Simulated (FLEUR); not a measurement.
**TmIn: parallel and opposed starts**

A self-consistent run ends on one state, which hangs on the start. Several orders of TmIn are started in FLEUR and their energies compared.

Calculated with FLEUR MaX-R8.1; PBE with U = 6.7 eV, J = 0.7 eV on Tm f; all-electron FLAPW, Dirac cores, scalar-relativistic bands.

### 1. Starting point

The structure is cubic, space group Pm-3m (No. 221). The conventional cell has a = 3.739 Å, b = 3.739 Å, c = 3.739 Å, α = 90.00°, β = 90.00°, γ = 90.00°. Nearest to Tm lie 8 In at 3.24 Å. In has 8 Tm at 3.24 Å nearest. Farther neighbours are not listed.

Coordinates:

```xyz
2
Lattice="3.7390 0.0000 0.0000 0.0000 3.7390 0.0000 0.0000 0.0000 3.7390" Properties=species:S:1:pos:R:3 pbc="T T T"
Tm    1.8695    1.8695    1.8695
In    0.0000    0.0000    0.0000
```

### 2. Order 1, typed as ferro +

The parallel start is the test of whether parallel moments hold. A Hubbard U acts on the open shell, since semilocal functionals spread its electrons too much.

The file n_mmp_mat seeds the f occupations with whole cubic orbitals by Hund's first rule, so that the U acts from the first pass. inpgen writes inp.xml from crystal.txt; cutoffs, mixing, functional, smearing and local orbitals are then set in the file. The k list default-1 (kpts.xml, not shown) is a Γ-centred 6×6×6 mesh; where the ranks do not divide the number of points, some are split in two of half the weight.

Input file inp.xml:

```
<?xml version="1.0" encoding="UTF-8" standalone="no"?>
<fleurInput fleurInputVersion="0.39">
   <comment>
      TmIn
   </comment>
   <calculationSetup>
      <cutoffs Kmax="3.6" Gmax="10.8" GmaxXC="10.8" numbands="0"/>
      <scfLoop itmax="130" minDistance="0.0001" maxIterBroyd="15" imix="Anderson" alpha="0.05" precondParam="0.0" spinf="2.0" sdNocoIR="T"/>
      <coreElectrons ctail="T" frcor="F" kcrel="0" coretail_lmax="0"/>
      <xcFunctional name="pbe" relativisticCorrections="F"/>
      <magnetism jspins="2"/>
      <soc l_soc="F" theta="0.0" phi="0.0" spav="F"/>
      <expertModes spex="0" secvar="F"/>
      <geometryOptimization l_f="F" forcealpha="1.0" forcemix="BFGS" epsdisp="0.00001" epsforce="0.00001"/>
      <ldaU l_linMix="F" mixParam="0.05" spinf="1.0"/>
   </calculationSetup>
   <cell>
      <bzIntegration valenceElectrons="36.0" mode="hist" fermiSmearingEnergy="0.00110248">
         <kPointListSelection listName="default-1"/>
         <xi:include xmlns:xi="http://www.w3.org/2001/XInclude" href="kpts.xml"> </xi:include>
      </bzIntegration>
      <xi:include xmlns:xi="http://www.w3.org/2001/XInclude" href="sym.xml"> </xi:include>
      <bulkLattice scale="1.0">
         <bravaisMatrix>
            <row-1>    7.0656859798793992     0.0000000000000000     0.0000000000000000</row-1>
            <row-2>    0.0000000000000000     7.0656859798793992     0.0000000000000000</row-2>
            <row-3>    0.0000000000000000     0.0000000000000000     7.0656859798793992</row-3>
         </bravaisMatrix>
      </bulkLattice>
   </cell>
   <atomSpecies>
      <species name="Thulium (T2.001" element="Tm" atomicNumber="69">
         <mtSphere radius="2.8" gridPoints="925" logIncrement="0.014"/>
         <atomicCutoffs lmax="10" lnonsphr="8"/>
         <electronConfig flipSpins="F">
            <coreConfig>(1s1/2) (2s1/2) (2p1/2) (2p3/2) (3s1/2) (3p1/2) (3p3/2) (4s1/2) (3d3/2) (3d5/2) (4p1/2) (4p3/2) (4d3/2) (4d5/2)</coreConfig>
            <valenceConfig>(5s1/2) (5p1/2) (5p3/2) (6s1/2) (4f5/2) (4f7/2)</valenceConfig>
            <stateOccupation state="(4f5/2)" spinUp="3.0" spinDown="2.5714285714286"/>
            <stateOccupation state="(4f7/2)" spinUp="4.0" spinDown="3.4285714285714"/>
         </electronConfig>
         <energyParameters s="6" p="6" d="5" f="4"/>
         <ldaU l="3" U="6.7" J="0.7" l_amf="F"/>
         <lo type="SCLO" l="0" n="5" eDeriv="0"/>
         <lo type="SCLO" l="1" n="5" eDeriv="0"/>
      </species>
      <species name="Indium (In)" element="In" atomicNumber="49">
         <mtSphere radius="2.8" gridPoints="925" logIncrement="0.014"/>
         <atomicCutoffs lmax="10" lnonsphr="8"/>
         <electronConfig flipSpins="F">
            <coreConfig>(1s1/2) (2s1/2) (2p1/2) (2p3/2) (3s1/2) (3p1/2) (3p3/2) (4s1/2) (3d3/2) (3d5/2) (4p1/2) (4p3/2)</coreConfig>
            <valenceConfig>(5s1/2) (4d3/2) (4d5/2) (5p1/2) (5p3/2)</valenceConfig>
            <stateOccupation state="(5p1/2)" spinUp="0.166667" spinDown="0.166667"/>
            <stateOccupation state="(5p3/2)" spinUp="0.333333" spinDown="0.333333"/>
         </electronConfig>
         <energyParameters s="5" p="5" d="5" f="4"/>
         <lo type="SCLO" l="2" n="4" eDeriv="0"/>
      </species>
   </atomSpecies>
   <atomGroups>
      <atomGroup species="Thulium (T2.001">
         <relPos label="                   1">1.000/2.000 1.000/2.000 1.000/2.000</relPos>
         <force calculate="T" relaxXYZ="TTT"/>
      </atomGroup>
      <atomGroup species="Indium (In)">
         <relPos label="                   2">.0000000000 .0000000000 .0000000000</relPos>
         <force calculate="T" relaxXYZ="TTT"/>
      </atomGroup>
   </atomGroups>
   <output dos="F" band="F" slice="F">
      <bandDOS minEnergy="-.5*Htr" maxEnergy="0.5*Htr" sigma="0.015" storeEVData="T"/>
      <plotting iplot="0" polar="F">
         <plot TwoD="T" vec1="  1.0  0.0  0.0" vec2="  0.0  1.0  0.0" vec3="  0.0  0.0  1.0" zero="  0.0  0.0  0.0" file="plot"/>
      </plotting>
      <moessbauerParams electricFieldGradient="F" isomerShift="F" coreHyperfine="F" valenceHyperfine="F"/>
   </output>
</fleurInput>
```

Input file crystal.txt:

```
TmIn
&input film=F cartesian=F /
3.73900000000  0.00000000000  0.00000000000
0.00000000000  3.73900000000  0.00000000000
0.00000000000  0.00000000000  3.73900000000
1.8897261246
1.0 1.0 1.0

2
69 0.50000000000  0.50000000000  0.50000000000 : 2.001
49 0.00000000000  0.00000000000  0.00000000000

&kpt div1=6 div2=6 div3=6 gamma=T /
```

Run with:

```bash
$ OMP_NUM_THREADS=1 inpgen -f crystal.txt > inpgen.log  # inp.xml is then edited as shown
$ OMP_NUM_THREADS=1 mpirun -n 4 fleur_MPI > fleur.log
```

What it wrote:

```text
Welcome to FLEUR        (www.flapw.de)
      MaX-Release 8.1          (www.max-centre.eu)

 ========== k-point set info ==========
 Selected k-point list: default-1
 k-point list type: mesh
 6 x 6 x 6
 Number of k points: 20

 ------------Calculation Setup---------------------------
 Number of MPI-tasks      :            4
 Number of PE/node        :            4
 Number of OMP-threads    :            1
 k-points in parallel     :            4
 pe's per k-point         :            1
 No of k-point loops      :            5
 Eigenvalue solver        :       lapack
 Number of basis functions:          312
 Approximate size of matrices (H+S) per k-point:         0.001 GB
 --------------------------------------------------------
 Iteration:     1   Distance:      41.01343714 me/bohr^3
 Iteration:     2   Distance:      36.78229845 me/bohr^3
 Iteration:     3   Distance:      57.83616860 me/bohr^3
 Iteration:     4   Distance:      27.64690274 me/bohr^3
 Iteration:     5   Distance:      71.33494625 me/bohr^3
 Iteration:     6   Distance:      52.00114576 me/bohr^3
 Iteration:     7   Distance:      51.23198399 me/bohr^3
 Iteration:     8   Distance:      37.12346770 me/bohr^3
 Iteration:     9   Distance:      18.13960571 me/bohr^3
 Iteration:    10   Distance:      18.15142704 me/bohr^3
[... 13 iterations left out ...]
 Iteration:    24   Distance:       0.03015895 me/bohr^3
 Iteration:    25   Distance:       0.04780817 me/bohr^3
 Iteration:    26   Distance:       0.00241872 me/bohr^3
 Iteration:    27   Distance:       0.00374256 me/bohr^3
 Iteration:    28   Distance:       0.00311425 me/bohr^3
 Iteration:    29   Distance:       0.00028317 me/bohr^3
 Iteration:    30   Distance:       0.00027222 me/bohr^3
 Iteration:    31   Distance:       0.00026802 me/bohr^3
 Iteration:    32   Distance:       0.00010151 me/bohr^3
 Iteration:    33   Distance:       0.00008195 me/bohr^3

 ********************************************************************
 Run finished successfully
 Stop message:
   all done
 ********************************************************************

--- out.xml (last complete iteration) ---
<iteration numberForCurrentRun="   33" overallNumber="   33">
         [... left out ...]
         <bandgap value="0.0024647398" units="eV"/>
         <sumValenceSingleParticleEnergies value="-5.7814987549" units="Htr"/>
         <FermiEnergy value="0.2816045000" units="Htr"/>
         <valenceDensity>
            <mtCharges spin="1">
               <mtCharge atomType="1" total="11.3009006" s="1.1064138" p="3.0146318" d="0.2308432" f="6.9481112"/>
               <mtCharge atomType="2" total="5.9432657" s="0.5380589" p="0.4467190" d="4.9535164" f="0.0037307"/>
            </mtCharges>
            <mtCharges spin="2">
               <mtCharge atomType="1" total="10.0574144" s="1.1063595" p="3.0114846" d="0.2101344" f="5.7284706"/>
               <mtCharge atomType="2" total="5.9532689" s="0.5389271" p="0.4577837" d="4.9511197" f="0.0041654"/>
            </mtCharges>
            <spinDependentCharge spin="1" total="18.6208836" interstitial="1.3767173" mtSpheres="17.2441663"/>
            <spinDependentCharge spin="2" total="17.3791164" interstitial="1.3684331" mtSpheres="16.0106833"/>
            <totalCharge value="36.0000000000"/>
         </valenceDensity>
         [... left out ...]
         <allElectronCharges>
            <spinDependentCharge spin="1" total="59.6208836" interstitial="1.3772884" mtSpheres="58.2435952"/>
            <spinDependentCharge spin="2" total="58.3791164" interstitial="1.3690049" mtSpheres="57.0101115"/>
            <totalCharge value="117.9999999757"/>
         </allElectronCharges>
         <magneticMomentsInMTSpheres units="muBohr">
            <globalMagMoment atomType="1" vec="0.00000   0.00000   1.24349"/>
            <localMagMoment atomType="1" vec="0.00000   0.00000   1.24349"/>
            <globalMagMoment atomType="2" vec="0.00000   0.00000  -0.01000"/>
            <localMagMoment atomType="2" vec="0.00000   0.00000  -0.01000"/>
         </magneticMomentsInMTSpheres>
         <moessbauerParams unitsHFF="kG" unitsIS="e/bohr^3" unitsEFG="Htr/bohr^2">
         </moessbauerParams>
         <totalEnergy value="   -19465.3998753167" units="Htr">
            <sumOfEigenvalues value="   -11851.2881143867">
               <coreElectrons value="-11845.5066156317"/>
               <valenceElectrons value="-5.7814987549"/>
            </sumOfEigenvalues>
            <densityCoulombPotentialIntegral value="-32489.7236456180"/>
            <densityEffectivePotentialIntegral value="-33073.9334536371"/>
            <chargeDenXCDenIntegral value="-447.0742846616"/>
            <FockExchangeEnergyValence value="0.0000000000"/>
            <FockExchangeEnergyCore value="0.0000000000"/>
            <atomTypeDependentContributions atomType="1">
               <electronNucleiInteractionDifferentMTs value="16820.0319020697"/>
               <MadelungTerm value="-28.1390189802"/>
            </atomTypeDependentContributions>
            <atomTypeDependentContributions atomType="2">
               <electronNucleiInteractionDifferentMTs value="7132.6498940108"/>
               <MadelungTerm value="-16.5950404719"/>
            </atomTypeDependentContributions>
            <dftUCorrection value="-1.3067484361"/>
            <tkbTimesEntropy value="0.0018732593"/>
            <freeEnergy value="-19465.4017485760"/>
            <extrapolationTo0K value="-19465.4008119464"/>
         </totalEnergy>
         <ldaUDensityMatrix>
            <densityMatrixFor spin="1" atomType="1" uIndex="1" l="3" U="6.70000000" J="0.70000000">
               (+0.99316,+0.00000) (+0.00000,+0.00000) (+0.00000,+0.00000) (+0.00000,+0.00000) (-0.00027,+0.00000) (+0.00000,+0.00000) (+0.00000,+0.00000)
               (+0.00000,+0.00000) (+0.99113,+0.00000) (+0.00000,+0.00000) (+0.00000,+0.00000) (+0.00000,+0.00000) (+0.00238,+0.00000) (+0.00000,+0.00000)
               (+0.00000,+0.00000) (+0.00000,+0.00000) (+0.99330,+0.00000) (+0.00000,+0.00000) (+0.00000,+0.00000) (+0.00000,+0.00000) (-0.00027,+0.00000)
               (+0.00000,+0.00000) (+0.00000,+0.00000) (+0.00000,+0.00000) (+0.99294,+0.00000) (+0.00000,+0.00000) (+0.00000,+0.00000) (+0.00000,+0.00000)
               (-0.00027,+0.00000) (+0.00000,+0.00000) (+0.00000,+0.00000) (+0.00000,+0.00000) (+0.99330,+0.00000) (+0.00000,+0.00000) (+0.00000,+0.00000)
               (+0.00000,+0.00000) (+0.00238,+0.00000) (+0.00000,+0.00000) (+0.00000,+0.00000) (+0.00000,+0.00000) (+0.99113,+0.00000) (+0.00000,+0.00000)
               (+0.00000,+0.00000) (+0.00000,+0.00000) (-0.00027,+0.00000) (+0.00000,+0.00000) (+0.00000,+0.00000) (+0.00000,+0.00000) (+0.99316,+0.00000)
            </densityMatrixFor>
            <densityMatrixFor spin="2" atomType="1" uIndex="1" l="3" U="6.70000000" J="0.70000000">
               (+0.74115,+0.00000) (+0.00000,+0.00000) (+0.00000,+0.00000) (+0.00000,+0.00000) (-0.19471,+0.00000) (+0.00000,+0.00000) (+0.00000,+0.00000)
               (+0.00000,+0.00000) (+0.98623,+0.00000) (+0.00000,+0.00000) (+0.00000,+0.00000) (+0.00000,+0.00000) (+0.00629,+0.00000) (+0.00000,+0.00000)
               (+0.00000,+0.00000) (+0.00000,+0.00000) (+0.84170,+0.00000) (+0.00000,+0.00000) (+0.00000,+0.00000) (+0.00000,+0.00000) (-0.19471,+0.00000)
               (+0.00000,+0.00000) (+0.00000,+0.00000) (+0.00000,+0.00000) (+0.59032,+0.00000) (+0.00000,+0.00000) (+0.00000,+0.00000) (+0.00000,+0.00000)
               (-0.19471,+0.00000) (+0.00000,+0.00000) (+0.00000,+0.00000) (+0.00000,+0.00000) (+0.84170,+0.00000) (+0.00000,+0.00000) (+0.00000,+0.00000)
               (+0.00000,+0.00000) (+0.00629,+0.00000) (+0.00000,+0.00000) (+0.00000,+0.00000) (+0.00000,+0.00000) (+0.98623,+0.00000) (+0.00000,+0.00000)
               (+0.00000,+0.00000) (+0.00000,+0.00000) (-0.19471,+0.00000) (+0.00000,+0.00000) (+0.00000,+0.00000) (+0.00000,+0.00000) (+0.74115,+0.00000)
            </densityMatrixFor>
         </ldaUDensityMatrix>
         <ldaUDensityMatrixConvergence>
            <distance spin="1" distance="0.000000"/>
            <distance spin="2" distance="0.000004"/>
         </ldaUDensityMatrixConvergence>
         <densityConvergence units="me/bohr^3">
            <chargeDensity spin="1" distance="0.0000285347"/>
            <chargeDensity spin="2" distance="0.0000623257"/>
            <overallChargeDensity distance="0.0000517823"/>
            <spinDensity distance="0.0000819514"/>
         </densityConvergence>
      </iteration>
```

Elapsed: 22 s, on 4 MPI ranks of Arm Neoverse V2, shared host; peak memory 0.24 GiB.

This step gave:

```
free energy                                                       : -529680.5654 eV
program's band gap on this mesh (in a metal only a level spacing) : 0.002465 eV
magnetization                                                     : 1.242 μB
final state                                                       : ferromagnetic
largest moment                                                    : 1.243 μB
```

After 33 cycles the largest moment stands at 1.24 μB.

### 3. Run 2 (antiferro q=(0,1/2,1/2) +-)

An opposed order shows whether neighbours prefer unlike signs.

The cell is doubled to 4 atoms to hold this order. The mesh is halved along the doubled vector, so that both cells sample the same points. The k list default-1 (kpts.xml, not shown) is a Γ-centred 6×3×6 mesh.

Edit inp.xml of step 2 so:

```diff
@@ -17,3 +17,3 @@
    <cell>
-      <bzIntegration valenceElectrons="36.0" mode="hist" fermiSmearingEnergy="0.00110248">
+      <bzIntegration valenceElectrons="72.0" mode="hist" fermiSmearingEnergy="0.00110248">
          <kPointListSelection listName="default-1"/>
@@ -25,4 +25,4 @@
             <row-1>    7.0656859798793992     0.0000000000000000     0.0000000000000000</row-1>
-            <row-2>    0.0000000000000000     7.0656859798793992     0.0000000000000000</row-2>
-            <row-3>    0.0000000000000000     0.0000000000000000     7.0656859798793992</row-3>
+            <row-2>    0.0000000000000000    14.1313719597587983     0.0000000000000000</row-2>
+            <row-3>    0.0000000000000000     7.0656859798793992     7.0656859798793992</row-3>
          </bravaisMatrix>
@@ -39,2 +39,16 @@
             <stateOccupation state="(4f7/2)" spinUp="4.0" spinDown="3.4285714285714"/>
+         </electronConfig>
+         <energyParameters s="6" p="6" d="5" f="4"/>
+         <ldaU l="3" U="6.7" J="0.7" l_amf="F"/>
+         <lo type="SCLO" l="0" n="5" eDeriv="0"/>
+         <lo type="SCLO" l="1" n="5" eDeriv="0"/>
+      </species>
+      <species name="Thulium (T-2.001" element="Tm" atomicNumber="69">
+         <mtSphere radius="2.8" gridPoints="925" logIncrement="0.014"/>
+         <atomicCutoffs lmax="10" lnonsphr="8"/>
+         <electronConfig flipSpins="F">
+            <coreConfig>(1s1/2) (2s1/2) (2p1/2) (2p3/2) (3s1/2) (3p1/2) (3p3/2) (4s1/2) (3d3/2) (3d5/2) (4p1/2) (4p3/2) (4d3/2) (4d5/2)</coreConfig>
+            <valenceConfig>(5s1/2) (5p1/2) (5p3/2) (6s1/2) (4f5/2) (4f7/2)</valenceConfig>
+            <stateOccupation state="(4f5/2)" spinUp="2.5714285714286" spinDown="3.0"/>
+            <stateOccupation state="(4f7/2)" spinUp="3.4285714285714" spinDown="4.0"/>
          </electronConfig>
@@ -60,3 +74,7 @@
       <atomGroup species="Thulium (T2.001">
-         <relPos label="                   1">1.000/2.000 1.000/2.000 1.000/2.000</relPos>
+         <relPos label="                   1">1.000/2.000 .0000000000 1.000/2.000</relPos>
+         <force calculate="T" relaxXYZ="TTT"/>
+      </atomGroup>
+      <atomGroup species="Thulium (T-2.001">
+         <relPos label="                   2">1.000/2.000 1.000/2.000 1.000/2.000</relPos>
          <force calculate="T" relaxXYZ="TTT"/>
@@ -64,3 +82,4 @@
       <atomGroup species="Indium (In)">
-         <relPos label="                   2">.0000000000 .0000000000 .0000000000</relPos>
+         <relPos label="                   3">.0000000000 .0000000000 .0000000000</relPos>
+         <relPos label="                   4">.0000000000 1.000/2.000 .0000000000</relPos>
          <force calculate="T" relaxXYZ="TTT"/>
```

Input file crystal.txt:

```
TmIn
&input film=F cartesian=F /
3.73900000000  0.00000000000  0.00000000000
0.00000000000  7.47800000000  0.00000000000
0.00000000000  3.73900000000  3.73900000000
1.8897261246
1.0 1.0 1.0

4
69 0.50000000000  0.00000000000  0.50000000000 : 2.001
69 0.50000000000  0.50000000000  0.50000000000 : -2.001
49 0.00000000000  0.00000000000  0.00000000000
49 0.00000000000  0.50000000000  0.00000000000

&kpt div1=6 div2=3 div3=6 gamma=T /
```

What it wrote:

```text
[banner, memory and clock lines left out]
Welcome to FLEUR        (www.flapw.de)
      MaX-Release 8.1          (www.max-centre.eu)

 ========== k-point set info ==========
 Selected k-point list: default-1
 k-point list type: mesh
 6 x 3 x 6
 Number of k points: 32

 [... set-up left out ...]
 Iteration:     1   Distance:      49.33879229 me/bohr^3
 Iteration:     2   Distance:      45.41287722 me/bohr^3
 Iteration:     3   Distance:      36.12224974 me/bohr^3
 Iteration:     4   Distance:      68.51123427 me/bohr^3
 Iteration:     5   Distance:      59.13322823 me/bohr^3
 Iteration:     6   Distance:      73.99463107 me/bohr^3
 Iteration:     7   Distance:      61.39368020 me/bohr^3
 Iteration:     8   Distance:      62.67492660 me/bohr^3
[... lines left out ...]
[... 110 iterations left out ...]
[... lines left out ...]
 Iteration:   125   Distance:      22.44942754 me/bohr^3
 Iteration:   126   Distance:      24.17964753 me/bohr^3
 Iteration:   127   Distance:      28.59021155 me/bohr^3
 Iteration:   128   Distance:      25.87250592 me/bohr^3
 Iteration:   129   Distance:       4.50422030 me/bohr^3
 Iteration:   130   Distance:       3.20328665 me/bohr^3

 ********************************************************************
 Run finished successfully
 Stop message:
   all done
 ********************************************************************

--- out.xml (last complete iteration) ---
<iteration numberForCurrentRun="  130" overallNumber="  130">
         [... left out ...]
         <bandgap value="0.0076948459" units="eV"/>
         <sumValenceSingleParticleEnergies value="-16.4313302922" units="Htr"/>
         <FermiEnergy value="0.2869114858" units="Htr"/>
         [... left out ...]
         <magneticMomentsInMTSpheres units="muBohr">
            <globalMagMoment atomType="1" vec="0.00000   0.00000   2.01554"/>
            <globalMagMoment atomType="2" vec="0.00000   0.00000  -1.90756"/>
            <globalMagMoment atomType="3" vec="0.00000   0.00000   0.00029"/>
         </magneticMomentsInMTSpheres>
         [... left out ...]
         <totalEnergy value="   -38930.9200843255" units="Htr">
            <sumOfEigenvalues value="   -23721.5401334228">
               <coreElectrons value="-23705.1088031305"/>
               <valenceElectrons value="-16.4313302922"/>
            </sumOfEigenvalues>
         [... left out ...]
            <freeEnergy value="-38930.9206930533"/>
            <extrapolationTo0K value="-38930.9203886894"/>
         </totalEnergy>
         [... left out ...]
         <ldaUDensityMatrixConvergence>
            <distance spin="1" distance="0.135526"/>
            <distance spin="2" distance="0.208010"/>
         </ldaUDensityMatrixConvergence>
         <densityConvergence units="me/bohr^3">
            <chargeDensity spin="1" distance="1.4813045119"/>
            <chargeDensity spin="2" distance="2.1362401993"/>
            <overallChargeDensity distance="3.2032866515"/>
            <spinDensity distance="1.8040302439"/>
         </densityConvergence>
      </iteration>
```

Run time: 7.5 min. Hardware: 4 MPI ranks; peak memory 0.43 GiB.

The run stopped without converging, so none of its numbers is a property of the system.

After 130 cycles the density distance stands at 3.2 me/bohr³, above the threshold of 0.0001.

(Continued in part 2 of 2.)

[Logs and program files are shortened in this print: banners, set-up blocks, solver, clock and traceback lines can be left out without a mark of their own.]

[Logs are printed without paths, hosts, clocks, repeated set-up lines and the standing remarks that a program may print on its own settings, such as how far it seeks lower states.]

[Hosts, paths, dates, database ids (printed as entryN), source tags and the programs' standing remarks are cut or masked in the printed files.]

[Where a cell is said to come from a database of computed structures, the database is the Materials Project.]
